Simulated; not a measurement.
Input and output of a self-consistent single point for K₂LiAlF₆ (Fm-3m, 10 atoms in the cell) (unnamed code).

Level of theory: PBEsol, default PAW files made with PBE (plane waves; the unnamed code).

The change in words: lattice scaled by 1.03. Reference geometry:
```yaml
crystal:
  lattice:
    - [0.00000, 3.97674, 3.97674]
    - [3.97674, 0.00000, 3.97674]
    - [3.97674, 3.97674, 0.00000]
  atoms:
    - { symbol: K, position: [0.25000, 0.25000, 0.25000] }
    - { symbol: K, position: [0.75000, 0.75000, 0.75000] }
    - { symbol: Li, position: [0.50000, 0.50000, 0.50000] }
    - { symbol: Al, position: [0.00000, 0.00000, 0.00000] }
    - { symbol: F, position: [0.74910, 0.25090, 0.25090] }
    - { symbol: F, position: [0.25090, 0.74910, 0.74910] }
    - { symbol: F, position: [0.25090, 0.74910, 0.25090] }
    - { symbol: F, position: [0.74910, 0.25090, 0.74910] }
    - { symbol: F, position: [0.25090, 0.25090, 0.74910] }
    - { symbol: F, position: [0.74910, 0.74910, 0.25090] }
```

Reference input (self-consistent single point, DFT, PBEsol, plane waves, default PAW files made with PBE): basis.ecutwfc = 30.9 Ry; kpoints.mp_grid.grid = 5 5 5; hamiltonian.xc = pbesol; hamiltonian.pseudopotentials = {kind: paw} (the program's default PAW files); scf.occupations.method = cold; scf.occupations.width = 0.0073 Ry. This run's input differs from it in these lines:

```diff
@@ -3,5 +3,5 @@
   lattice:
-    - [0.000000, 3.976739, 3.976739]
-    - [3.976739, 0.000000, 3.976739]
-    - [3.976739, 3.976739, 0.000000]
+    - [0.000000, 4.096041, 4.096041]
+    - [4.096041, 0.000000, 4.096041]
+    - [4.096041, 4.096041, 0.000000]
   atoms:
```

Log, with long lists cut:

```
SCF iter   1: F=—  HF=-8575.847670 eV  |F-HF|=—  |Δ(HF+E_count)|=         —  Δρ=1.28e-2  dr2=1.41e-1  ethr=1.77e-3  ⟨swp⟩=8.1  Hψ=2105  notcnv=0  defer=16
all-band conjugate gradients solve this SCF's bands
preconditioner: auto → Resta (q_TF=auto, 2.414 Å⁻¹)
SCF iter   2: F=—  HF=-8575.806586 eV  |F-HF|=—  |Δ(HF+E_count)|=   4.11e-2  S|Δr|=    0.00e0  Δρ=2.68e-3  dr2=4.10e-3  ethr=2.14e-4  ⟨swp⟩=2.0  Hψ=832  notcnv=0  defer=37
SCF iter   3: F=—  HF=-8575.805666 eV  |F-HF|=—  |Δ(HF+E_count)|=   9.20e-4  S|Δr|=    0.00e0  Δρ=7.81e-4  dr2=5.26e-4  ethr=6.21e-6  ⟨swp⟩=2.1  Hψ=583  notcnv=0  defer=37
SCF iter   4: F=—  HF=-8575.805755 eV  |F-HF|=—  |Δ(HF+E_count)|=   8.96e-5  S|Δr|=    0.00e0  Δρ=1.36e-4  dr2=1.92e-5  ethr=7.96e-7  ⟨swp⟩=2.0  Hψ=589  notcnv=0  defer=37
SCF iter   5: F=—  HF=-8575.805879 eV  |F-HF|=—  |Δ(HF+E_count)|=   1.24e-4  S|Δr|=    0.00e0  Δρ=1.88e-5  dr2=4.83e-7  ethr=2.91e-8  ⟨swp⟩=2.0  Hψ=672  notcnv=0  defer=37
SCF iter   6: F=-8575.805880 eV  HF=-8575.805880 eV  |F-HF|=2.95e-8  |Δ(HF+E_count)|=   1.14e-6  S|Δr|=    0.00e0  Δρ=3.46e-6  dr2=2.66e-8  ethr=1.52e-10  ⟨swp⟩=11.1  Hψ=2055  notcnv=0
SCF 1 converged in 6 iterations: F = -8575.805880 eV  dr2 = 2.66e-8
Stability not checked (fill_not_monotonic)
Free energy (F): -8575.805880 eV
Internal energy: -8575.805880 eV  (E = F + TS)
E sigma→0 (E₀):  -8575.805880 eV
Fermi energy:    4.017841 eV
--- Forces (eV/Å), atoms counted from 1 ---
  atom   1  K      0.00000000     0.00000000    -0.00000000
  atom   2  K     -0.00000000     0.00000000    -0.00000000
  atom   3  Li     0.00000000    -0.00000000    -0.00000000
  atom   4  Al    -0.00000000     0.00000000     0.00000000
  atom   5  F     -2.37399734    -0.00000000     0.00000000
   [... lines left out ...]
  atom  10  F     -0.00000000    -0.00000000     2.37399734
--- Stress (GPa, compression-positive) ---
      -11.640456      -0.000000      -0.000000
        0.000000     -11.640456      -0.000000
       -0.000000      -0.000000     -11.640456
  P = ⅓ Tr σ = -11.6405 GPa (-116.405 kbar)
  The stress holds the Pulay correction. Without it, at fixed plane waves, as pw.x and ABINIT print it: P = -12.1980 GPa
```

The run converged in 6 iterations. Against the reference run the free energy goes up by 73.7 meV/atom, the pressure goes from -8.27 to -11.64 GPa, the largest force goes from 2.261 to 2.374 eV/Å and the gap on the mesh goes from 6.425 to 5.683 eV.

The starting cell was generated: these elements placed on a structure prototype, without a prior relaxation; it need not be a known phase or ordering of this composition. For this run, on top of that: lattice scaled by 1.03. Forces in this geometry exceed 1 eV/Å. The unnamed code's pressure includes its estimate of the finite-basis (Pulay) stress. Without the estimate this run gives -12.20 GPa.

Keys are those of the unnamed code.
